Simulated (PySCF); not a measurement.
Gas-phase reaction: 4 SiHCl + 2 SiH4 ⇌ 2 SiHCl2 + i-Si4H10

Energies from PySCF, thermal terms from the rigid-rotor harmonic-oscillator model, ideal gas at 1 bar. † marks an energy on the PBE0/def2-TZVP geometry and frequencies. MP2 and CCSD(T) freeze the core. Open shells (unrestricted): SiHCl2 (multiplicity 2); the rest are closed-shell singlets. B3LYP is the form with VWN-RPA correlation. SiHCl, SiHCl2: computed as isolated molecules; such fragments, hydroxides, amides, oligomers or adducts are transient or little studied in the gas. MP2 isn't extrapolated to the basis-set limit; its ΔH°(298 K) is -476.9 kJ in def2-SVP and -489.3 kJ in def2-TZVPP. CCSD(T) isn't extrapolated to the basis-set limit. The harmonic model lacks anharmonicity and excited electronic states, which grow with temperature; levels with a mode under 35 cm⁻¹ are left out. Internal rotation in i-Si4H10 is treated as a harmonic vibration of one conformer, which makes the entropy rough.

ΔH° and ΔS° at 298 K: B3LYP/def2-TZVP† -399 kJ, -413 J/K; CCSD(T)/def2-SVP† -410 kJ, -413 J/K; HF/def2-TZVP† -450 kJ, -413 J/K; M06-2X/def2-TZVP† -441 kJ, -413 J/K; MP2/def2-TZVPP† -489 kJ, -413 J/K.

Q: With the heat capacities included, give log10 K (1 bar) at 500, 600, 800, 1600, 2000 K from B3LYP/def2-TZVP†, CCSD(T)/def2-SVP†, HF/def2-TZVP†, M06-2X/def2-TZVP†, MP2/def2-TZVPP†.

A: 
```
T (K)  B3LYP/def2-TZVP†  CCSD(T)/def2-SVP†  HF/def2-TZVP†  M06-2X/def2-TZVP†  MP2/def2-TZVPP†
-----  ----------------  -----------------  -------------  -----------------  ---------------
500                20.4               21.4           25.6               24.7             29.7
600                13.6               14.4           17.9               17.1             21.4
800                 5.2                5.8            8.5                7.9             11.0
1600               -6.8               -6.4           -5.1               -5.4             -3.8
2000               -8.9               -8.7           -7.6               -7.9             -6.6
```
